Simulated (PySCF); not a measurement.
Gas-phase reaction: 2 SnHCl + 2 H2 ⇌ SnH4 + SnH2Cl2

Method: PySCF energies (xtb for GFN2) plus ideal-gas RRHO corrections (1 bar). † marks an energy on the PBE0/def2-TZVP geometry and frequencies; other levels use their own. All species are closed-shell singlets. Sn: scalar-relativistic def2 core potential, no spin-orbit coupling. SnHCl, SnH2Cl2: computed as isolated molecules; such fragments, hydroxides, amides, oligomers or adducts are transient or little studied in the gas.

BLYP/def2-TZVP† gives ΔH°(298 K) = 13 kJ.

What do ωB97M-V/def2-TZVP†, PBE/def2-TZVP†, GFN2-xTB give?

ωB97M-V/def2-TZVP†: -80 kJ; PBE/def2-TZVP†: -43 kJ; GFN2-xTB: 149 kJ. For scale, ΔH°(298 K) is 13 kJ at this level, -80 kJ at ωB97M-V/def2-TZVP†, and runs from -124 to 149 kJ over the 18 levels computed.
